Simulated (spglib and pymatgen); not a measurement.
This cell was written in a non-standard basis with a shifted origin.

```cif
data_Fe8Ta2W2
_chemical_formula_sum 'Fe8 Ta2 W2'
_space_group_name_H-M_alt 'P 1'
_space_group_IT_number 1
_cell_length_a 7.89816
_cell_length_b 9.22705
_cell_length_c 4.77050
_cell_angle_alpha 104.981
_cell_angle_beta 90.000
_cell_angle_gamma 31.132
loop_
_space_group_symop_operation_xyz
  'x, y, z'
loop_
_atom_site_label
_atom_site_type_symbol
_atom_site_fract_x
_atom_site_fract_y
_atom_site_fract_z
_atom_site_occupancy
Fe1 Fe 0.86689 0.68605 0.80002 1
Fe2 Fe 0.04077 0.00813 0.46106 1
Fe3 Fe 0.53233 0.51657 0.96950 1
Fe4 Fe 0.95383 0.34709 0.63054 1
Fe5 Fe 0.53233 0.51657 0.46106 1
Fe6 Fe 0.37533 0.17761 0.80002 1
Fe7 Fe 0.37533 0.17761 0.29158 1
Fe8 Fe 0.45383 0.34709 0.63054 1
Ta1 Ta 0.86409 0.01376 0.96388 1
Ta2 Ta 0.04358 0.68042 0.29721 1
W1 W 0.24020 0.01376 0.96388 1
W2 W 0.66747 0.68042 0.29721 1
```

Question: Find the space group, the conventional cell and the occupied Wyckoff positions.

Answer: Trigonal, point group -3m, Pearson symbol hP12; the primitive cell holds 12 atoms. Sites, in one of the equivalent choices of origin:

Space group P-3m1 (No. 164); a = b = 4.7705 Å, c = 7.8982 Å, α = β = 90.00°, γ = 120.00°

```json
[
 {"atom": "Ta", "site": "2d", "symmetry": "3m.", "x": "0.3333", "y": "0.6667", "z": "0.4231"},
 {"atom": "Fe", "site": "1b", "symmetry": "-3m.", "x": "0.0000", "y": "0.0000", "z": "0.5000"},
 {"atom": "Fe", "site": "1a", "symmetry": "-3m.", "x": "0.0000", "y": "0.0000", "z": "0.0000"},
 {"atom": "Fe", "site": "6i", "symmetry": ".m.", "x": "0.3390", "y": "0.1695", "z": "0.2520"},
 {"atom": "W", "site": "2d", "symmetry": "3m.", "x": "0.3333", "y": "0.6667", "z": "0.0470"}
]
```

Structure: Materials Project mp-1217935, relaxed with DFT. Worked out with spglib and pymatgen to 0.01 Å.
